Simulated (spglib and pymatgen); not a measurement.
RbFe2S3 in Cmcm

Space group Cmcm (No. 63); a = 9.225 Å, b = 11.458 Å, c = 5.484 Å, α = β = γ = 90.00°

```csv
atom,site,symmetry,x,y,z
Rb,4c,m2m,0.0000,0.6724,0.2500
Fe,8e,2..,0.1448,0.0000,0.0000
S,8g,..m,0.2261,0.3907,0.2500
S,4c,m2m,0.0000,0.1133,0.2500
```

How many optical modes are there at Γ, of which symmetry, and which show in IR and Raman spectra?

Point group mmm, 12 atoms in the primitive cell, 36 modes. Γ = 5Ag + 6B1g + 3B2g + 4B3g + 2Au + 5B1u + 6B2u + 5B3u. Acoustic: B1u + B2u + B3u. IR active: 4B1u + 5B2u + 4B3u. Raman active: 5Ag + 6B1g + 3B2g + 4B3g. Silent: 2Au. (Labels as in phonopy's character tables, standard setting.)

Coordinates from mp-3787 of the Materials Project (computed, not measured). (spglib and pymatgen; tolerance 0.01 Å.)
